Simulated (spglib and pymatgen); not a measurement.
```cif
data_Cu6Pm2
_chemical_formula_sum 'Pm2 Cu6'
_space_group_name_H-M_alt 'P63/mmc'
_space_group_IT_number 194
_space_group_name_Hall '-P 6c 2c'
_cell_length_a 6.15632
_cell_length_b 6.15632
_cell_length_c 4.25916
_cell_angle_alpha 90.000
_cell_angle_beta 90.000
_cell_angle_gamma 120.000
loop_
_atom_site_label
_atom_site_type_symbol
_atom_site_symmetry_multiplicity
_atom_site_Wyckoff_symbol
_atom_site_fract_x
_atom_site_fract_y
_atom_site_fract_z
_atom_site_occupancy
Pm1 Pm 2 d 0.66667 0.33333 0.25000 1
Cu1 Cu 6 h 0.13302 0.26604 0.25000 1
```

What layers does a cut along (100) meet, and what is the surface unit cell?

Surface mesh 4.259 Å × 6.156 Å, angle 90.0°, area 26.22 Å². The stacking repeats (up to a lateral shift) every 5.332 Å. Layers (atoms within 0.1 Å grouped), per mesh:

| layer | height (Å) | atoms | gap to next (Å) |
|---|---|---|---|
| 1 | 0.00 | Pm | 0.36 |
| 2 | 0.36 | Cu | 0.71 |
| 3 | 1.07 | Cu2 | 1.42 |
| 4 | 2.49 | Cu2 | 0.71 |
| 5 | 3.20 | Cu | 0.36 |
| 6 | 3.55 | Pm | 1.78 |

Structure: Materials Project mp-863677, relaxed with DFT. (spglib and pymatgen; tolerance 0.01 Å.)
